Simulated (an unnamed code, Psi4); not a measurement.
Molecule: Be$_{3}$, charge 0, multiplicity 1. SMILES: [Be]1[Be][Be]1
Geometry: optimised at B3LYP-D3(BJ)/def2-TZVP (unnamed code).

Wanted: atomisation energy, in kcal/mol. Conventions: 6-31G* and kin with 6d, 5d where marked; dispersion terms only where a functional's name holds one; non-relativistic; atomisation electronic, to ground-state atoms; spin-orbit terms left out. Ab initio and DFT rows: single points at B3LYP-D3(BJ) geometries (unnamed code).

```json
[
 {"species": "[Be]1[Be][Be]1", "coefficient": "-1", "E at wB97X-D/6-31G* (Psi4), Eh": "-44.02804", "E at PBE/def2-TZVPD (unnamed code), Eh": "-43.95726"},
 {"species": "Be atom", "coefficient": "+3", "E at wB97X-D/6-31G* (Psi4), Eh": "-14.66235", "E at PBE/def2-TZVPD (unnamed code), Eh": "-14.62825"}
]
```

 1 Eh = 627.5095 kcal/mol.

Task: Work the quantity out at each level.

Result: 
- wB97X-D/6-31G*: the sum of coefficient times E is 0.04099 Eh, or 25.72 kcal/mol. Result: 25.7 kcal/mol.
- PBE/def2-TZVPD: the sum of coefficient times E is 0.07251 Eh, or 45.50 kcal/mol. Result: 45.5 kcal/mol.
